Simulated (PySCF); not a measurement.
Gas-phase reaction: SiO(OH)2 + 2 SiH2 = 3 H2SiO

Method: PySCF energies plus ideal-gas RRHO corrections (1 bar). † marks an energy on the PBE0/def2-TZVP geometry and frequencies; other levels use their own. MP2 freezes the core. 6-31G* has spherical d functions here. All species are closed-shell singlets. B3LYP is the form with VWN-RPA correlation. SiO(OH)2, H2SiO: computed as isolated molecules; such fragments, hydroxides, amides, oligomers or adducts are transient or little studied in the gas. MP2 isn't extrapolated to the basis-set limit; its ΔH°(298 K) is -55.5 kJ in def2-SVP and -65.0 kJ in def2-TZVPP. The harmonic model lacks anharmonicity and excited electronic states, which grow with temperature; levels with a mode under 35 cm⁻¹ are left out. Internal rotation in SiO(OH)2 is treated as a harmonic vibration of one conformer, which makes the entropy rough.

| level | ΔE electronic, kJ | ΔH°(298 K), kJ | ΔS°(298 K), J/K | ΔG°(2500 K), kJ |
|---|---|---|---|---|
| B3LYP/6-31G* | -49 | -52 | -3 | -24 |
| B3LYP/def2-TZVP† | -38 | -44 | -2 | -21 |
| HF/6-31G* | 35 | 33 | -1 | 63 |
| MP2/def2-SVP† | -50 | -56 | -2 | -33 |
| MP2/def2-TZVPP† | -59 | -65 | -2 | -42 |
| PBE/def2-SVP | -42 | -48 | -3 | -22 |
| PBE0/def2-QZVP† | -17 | -23 | -2 | 0 |
| PBE0/def2-SVP† | 1 | -5 | -2 | 18 |
| PBE0/def2-TZVP | -20 | -26 | -2 | -3 |
| ωB97X-V/def2-TZVP† | -29 | -35 | -2 | -12 |
ΔH° is lowest at MP2/def2-TZVPP† and highest at HF/6-31G*. No reference value is set beside these.
